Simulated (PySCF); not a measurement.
Gas-phase reaction: 3 ethylsilane → 2 CH₃SiH₂ + CH₃SiH₃ + C₃H₈

Energies from PySCF, thermal terms from the rigid-rotor harmonic-oscillator model, ideal gas at 1 bar. † marks an energy on the PBE0/def2-TZVP geometry and frequencies; other levels use their own. MP2 freezes the core. Open shells (unrestricted): CH₃SiH₂ (multiplicity 2); the rest are closed-shell singlets. CH₃SiH₂: computed as isolated molecules; such fragments, hydroxides, amides, oligomers or adducts are transient or little studied in the gas. MP2 isn't extrapolated to the basis-set limit; its ΔH°(298 K) is 251.7 kJ in def2-SVP and 257.4 kJ in def2-TZVPP. The harmonic model lacks anharmonicity and excited electronic states, which grow with temperature; levels with a mode under 35 cm⁻¹ are left out. Internal rotation in ethylsilane, CH₃SiH₂, CH₃SiH₃, C₃H₈ is treated as a harmonic vibration of one conformer, which makes the entropy rough.

ΔH° and ΔS° at 298 K: BLYP/def2-TZVP† 219 kJ, 165 J/K; M06-2X/def2-TZVP† 244 kJ, 165 J/K; MP2/def2-SVP† 252 kJ, 165 J/K; PBE/def2-SVP 239 kJ, 166 J/K.

Question: With the heat capacities included, give log10 K (1 bar) at 600, 800, 1200, 1400, 2500 K from BLYP/def2-TZVP†, M06-2X/def2-TZVP†, MP2/def2-SVP†, PBE/def2-SVP.

Answer: 
```
T (K)  BLYP/def2-TZVP†  M06-2X/def2-TZVP†  MP2/def2-SVP†  PBE/def2-SVP
-----  ---------------  -----------------  -------------  ------------
600              -10.4              -12.6          -13.3         -12.1
800               -5.7               -7.4           -7.8          -7.0
1200              -1.1               -2.2           -2.5          -1.9
1400               0.2               -0.7           -1.0          -0.5
2500               3.4                2.9            2.7           3.0
```
